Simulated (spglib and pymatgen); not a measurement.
GdDy structure problem

GdDy: hexagonal, a = 3.6102 Å, b = 3.6102 Å, c = 5.8919 Å, α = 90.00°, β = 90.00°, γ = 120.00°.

Give the spacings of the planes (231) and (111) and the angle between them.

d(231) = 0.712 Å, d(111) = 1.726 Å, angle between normals 12.0°; both lie in the zone [2 -1 -1].

Compute d for (213) and (2 3 -1) and their interplanar angle.

d(213) = 1.013 Å, d(2 3 -1) = 0.712 Å, angle between normals 41.5°; both lie in the zone [-5 4 2].

Compute d for (2 -2 1) and (3 2 -2) and their interplanar angle.

d(2 -2 1) = 1.511 Å, d(3 2 -2) = 0.697 Å, angle between normals 87.3°; both lie in the zone [2 7 10].

The structure is the DFT-relaxed one (GGA, GGA+U or r2SCAN) of Materials Project entry mp-1224750. Worked out with spglib and pymatgen to 0.01 Å.
